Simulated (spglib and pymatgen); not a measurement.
**Zr2Zn in I4/mmm**

Space group I4/mmm (No. 139); a = b = 3.287 Å, c = 11.340 Å, α = β = γ = 90.00°

| atom | site | symmetry | x | y | z |
|---|---|---|---|---|---|
| Zr | 4e | 4mm | 0.0000 | 0.0000 | 0.3439 |
| Zn | 2a | 4/mmm | 0.0000 | 0.0000 | 0.0000 |

**Question.** Expand the sites to the full conventional cell.

**Answer.** 6 atoms, in fractional coordinates:

| atom | x | y | z |
|---|---|---|---|
| Zr | 0.0000 | 0.0000 | 0.3439 |
| Zr | 0.0000 | 0.0000 | 0.6561 |
| Zr | 0.5000 | 0.5000 | 0.1561 |
| Zr | 0.5000 | 0.5000 | 0.8439 |
| Zn | 0.0000 | 0.0000 | 0.0000 |
| Zn | 0.5000 | 0.5000 | 0.5000 |

Structure: Materials Project mp-1018105, relaxed with DFT. (spglib and pymatgen; tolerance 0.01 Å.)
